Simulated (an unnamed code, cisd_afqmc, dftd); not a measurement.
System: C₅H₇N, charge 0, singlet. C5H7N (cyclobutanecarbonitrile, SMILES N#CC1CCC1).
B3LYP-D3(BJ)/def2-TZVP minimum from the unnamed code:
```
C
H 1 1.0910
C 1 1.4491 2 109.02
N 3 1.1511 2 151.92 1 180.00
C 1 1.5577 2 110.77 3 131.91
H 5 1.0881 1 116.56 2 -28.20
H 5 1.0890 6 109.20 1 126.59
C 5 1.5472 6 118.44 7 129.86
H 8 1.0881 5 117.23 6 -101.43
H 8 1.0902 9 108.77 5 -128.01
C 8 1.5472 9 117.23 10 -128.01
H 11 1.0881 8 118.44 9 101.43
H 11 1.0890 12 109.20 1 -126.59
```

Property: enthalpy of formation at 298 K (by atomisation, with harmonic B3LYP-D3(BJ) thermal terms and the atoms' measured values of the G2/97 table; no spin-orbit terms), in kcal/mol. Radicals and triplets start from unrestricted determinants; spin-orbit coupling is neglected. Correlated methods leave the cores frozen. Rows without X2C or -DK are non-relativistic. AFQMC is phaseless with a CISD trial state; ± is one standard error, without the phaseless bias. Outlying blocks are dropped, and bars are widened where a walk drifts. Over all cases where full CI ran beside it in this data, AFQMC minus full CI had a median of +0.1 mEh and passed +0.4 mEh in a tenth of the cases. CBS(X,Y): correlation extrapolated as X^-3, Hartree-Fock from the larger set. A bracket is a step between two methods taken in the basis named. The functionals are non-relativistic, so their misses hold any scalar relativity. 'core' is core correlation in cc-pwCVTZ, 'X2C' scalar relativity in cc-pVTZ-DK, both at CCSD(T). Where a partner has so few electrons that a lower coupled-cluster level is exact, that level stands in.

Measured: 35.2 kcal/mol, 147.4 kJ/mol (CRC Handbook, as tabulated in the package chemicals); atomic spin-orbit terms, which the calculations lack, would raise the computed values.

```json
[
 {"level": "r2SCAN-D3(BJ)/def2-TZVPD", "program": "unnamed code + dftd3", "enthalpy of formation at 298 K (kcal/mol)": "38.4", "error against that value": "3.2"},
 {"level": "MP2/cc-pVQZ", "program": "unnamed code", "enthalpy of formation at 298 K (kcal/mol)": "25.1", "error against that value": "-10.1"},
 {"level": "CCSD/cc-pVQZ", "program": "unnamed code", "enthalpy of formation at 298 K (kcal/mol)": "79.1", "error against that value": "43.9"},
 {"level": "CCSD(T)/cc-pVDZ", "program": "unnamed code", "enthalpy of formation at 298 K (kcal/mol)": "139.5", "error against that value": "104.3"},
 {"level": "AFQMC/CISD/cc-pVTZ", "program": "cisd_afqmc", "enthalpy of formation at 298 K (kcal/mol)": "74.3 ± 0.6", "error against that value": "39.1"},
 {"level": "CCSD(T)/CBS(cc-pVTZ,cc-pVQZ) + [AFQMC/CISD - CCSD(T)]/cc-pVTZ", "program": "unnamed code + cisd_afqmc", "enthalpy of formation at 298 K (kcal/mol)": "41.7 ± 0.6", "error against that value": "6.5"},
 {"level": "CCSD(T)/CBS(cc-pVTZ,cc-pVQZ) + [AFQMC/CISD - CCSD(T)]/cc-pVTZ + core + X2C", "program": "unnamed code + cisd_afqmc", "enthalpy of formation at 298 K (kcal/mol)": "36.5 ± 0.6", "error against that value": "1.3"}
]
```
